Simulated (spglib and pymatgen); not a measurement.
Space group Immm (No. 71); a = 3.460 Å, b = 3.952 Å, c = 18.699 Å, α = β = γ = 90.00°

| atom | site | symmetry | x | y | z |
|---|---|---|---|---|---|
| Sr | 4i | mm2 | 0.0000 | 0.0000 | 0.3942 |
| Cu | 2a | mmm | 0.0000 | 0.0000 | 0.0000 |
| Cu | 4i | mm2 | 0.0000 | 0.0000 | 0.2121 |
| O | 4i | mm2 | 0.0000 | 0.0000 | 0.1038 |
| O | 2d | mmm | 0.0000 | 0.5000 | 0.0000 |
| O | 4j | mm2 | 0.0000 | 0.5000 | 0.2192 |

**Question.** Describe the stacking of atomic layers parallel to (011) and the surface mesh of an ideal cut.

**Answer.** Surface mesh 3.460 Å × 9.711 Å, angle 100.3°, area 33.06 Å². The stacking repeats (up to a lateral shift) every 3.866 Å. Layers (atoms within 0.1 Å grouped), per mesh:

| layer | height (Å) | atoms | formal charge | gap to next (Å) |
|---|---|---|---|---|
| 1 | 0.00 | O | -2 | 0.27 |
| 2 | 0.27 | Cu | +2 | 0.42 |
| 3 | 0.68 | O | -2 | 0.40 |
| 4 | 1.09 | Cu | +2 | 0.40 |
| 5 | 1.49 | O | -2 | 0.42 |
| 6 | 1.91 | Cu | +2 | 0.27 |
| 7 | 2.17 | O | -2 | 0.44 |
| 8 | 2.61 | Sr | +2 | 0.41 |
| 9 | 3.02 | O | -2 | 0.41 |
| 10 | 3.43 | Sr | +2 | 0.44 |

With formal charges Sr +2, Cu +2, O -2: every repeat unit of whole layers carries a dipole, Tasker type III (polar); the ideal cut needs charge compensation.

Coordinates from mp-5700 of the Materials Project (computed, not measured). (spglib and pymatgen; tolerance 0.01 Å.)
